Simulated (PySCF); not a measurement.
Gas-phase reaction: Si + 2 HCl ⇌ SiH2Cl2

Energies from PySCF, thermal terms from the rigid-rotor harmonic-oscillator model, ideal gas at 1 bar. 'Table' is the NASA 1993 thermochemical table (part measured, part estimated). † marks an energy on the PBE0/def2-TZVP geometry and frequencies. Open shells (unrestricted): Si (multiplicity 3); the rest are closed-shell singlets. Spin-orbit splitting is ignored; it lowers the true energy and changes the entropy of Si. The table's entry may be an old estimate for SiH2Cl2 (not checked at source).

ωB97X-V/def2-TZVP† gives ΔH°(298 K) = -609.0 kJ.

Task: What does PBE0/def2-QZVP† give, and where does the table lie?

Result: PBE0/def2-QZVP†: -578.8 kJ. Table: -585.9 kJ.
